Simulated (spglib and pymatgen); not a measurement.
Space group Cmce (No. 64); a = 5.4738 Å, b = 5.4756 Å, c = 10.2220 Å, α = β = γ = 90.00°

| atom | site | symmetry | x | y | z |
|---|---|---|---|---|---|
| Sn | 8f | m.. | 0.0000 | 0.2366 | 0.3639 |
| O | 8e | .2. | 0.2500 | 0.4881 | 0.2500 |

**Question.** List the strongest reflections for Cu Kα radiation (λ = 1.54184 Å).

**Answer.** Simulated powder pattern, Cu Kα, λ = 1.54184 Å (kinematic, ideal powder, no thermal factors, no anomalous dispersion; the 30 strongest lines at most, above 1 %, up to 2θ = 90°):

```json
[
 {"2θ (°)": "17.35", "d (Å)": "5.111", "I/Imax (%)": "7.8", "hkl": "(002)"},
 {"2θ (°)": "28.93", "d (Å)": "3.086", "I/Imax (%)": "100", "hkl": "(112)"},
 {"2θ (°)": "32.71", "d (Å)": "2.738", "I/Imax (%)": "13", "hkl": "(020)"},
 {"2θ (°)": "32.72", "d (Å)": "2.737", "I/Imax (%)": "14", "hkl": "(200)"},
 {"2θ (°)": "35.12", "d (Å)": "2.555", "I/Imax (%)": "10", "hkl": "(004)"},
 {"2θ (°)": "42.38", "d (Å)": "2.133", "I/Imax (%)": "2.7", "hkl": "(114)"},
 {"2θ (°)": "46.94", "d (Å)": "1.936", "I/Imax (%)": "17", "hkl": "(220)"},
 {"2θ (°)": "48.75", "d (Å)": "1.868", "I/Imax (%)": "14", "hkl": "(024)"},
 {"2θ (°)": "48.75", "d (Å)": "1.868", "I/Imax (%)": "14", "hkl": "(204)"},
 {"2θ (°)": "50.41", "d (Å)": "1.810", "I/Imax (%)": "1.4", "hkl": "(222)"},
 {"2θ (°)": "56.08", "d (Å)": "1.640", "I/Imax (%)": "14", "hkl": "(132)"},
 {"2θ (°)": "56.09", "d (Å)": "1.640", "I/Imax (%)": "15", "hkl": "(312)"},
 {"2θ (°)": "59.26", "d (Å)": "1.559", "I/Imax (%)": "11", "hkl": "(116)"},
 {"2θ (°)": "59.95", "d (Å)": "1.543", "I/Imax (%)": "8.8", "hkl": "(224)"},
 {"2θ (°)": "64.41", "d (Å)": "1.446", "I/Imax (%)": "1.3", "hkl": "(026)"},
 {"2θ (°)": "64.42", "d (Å)": "1.446", "I/Imax (%)": "1.3", "hkl": "(206)"},
 {"2θ (°)": "68.55", "d (Å)": "1.369", "I/Imax (%)": "2.3", "hkl": "(040)"},
 {"2θ (°)": "68.58", "d (Å)": "1.368", "I/Imax (%)": "2.6", "hkl": "(400)"},
 {"2θ (°)": "74.22", "d (Å)": "1.278", "I/Imax (%)": "1.5", "hkl": "(008)"},
 {"2θ (°)": "76.07", "d (Å)": "1.251", "I/Imax (%)": "5.7", "hkl": "(332)"},
 {"2θ (°)": "78.05", "d (Å)": "1.224", "I/Imax (%)": "2.1", "hkl": "(240)"},
 {"2θ (°)": "78.07", "d (Å)": "1.224", "I/Imax (%)": "2.3", "hkl": "(420)"},
 {"2θ (°)": "78.81", "d (Å)": "1.214", "I/Imax (%)": "4.4", "hkl": "(136)"},
 {"2θ (°)": "78.83", "d (Å)": "1.214", "I/Imax (%)": "4.7", "hkl": "(316)"},
 {"2θ (°)": "78.89", "d (Å)": "1.213", "I/Imax (%)": "1.6", "hkl": "(118)"},
 {"2θ (°)": "79.42", "d (Å)": "1.207", "I/Imax (%)": "1.8", "hkl": "(044)"},
 {"2θ (°)": "79.44", "d (Å)": "1.206", "I/Imax (%)": "2.1", "hkl": "(404)"},
 {"2θ (°)": "83.49", "d (Å)": "1.158", "I/Imax (%)": "2.7", "hkl": "(208)+(028)"},
 {"2θ (°)": "88.57", "d (Å)": "1.104", "I/Imax (%)": "4.3", "hkl": "(244)"},
 {"2θ (°)": "88.59", "d (Å)": "1.104", "I/Imax (%)": "4.7", "hkl": "(424)"}
]
```

Structure: Materials Project mp-545820, relaxed with DFT. By spglib and pymatgen, symprec 0.01 Å.
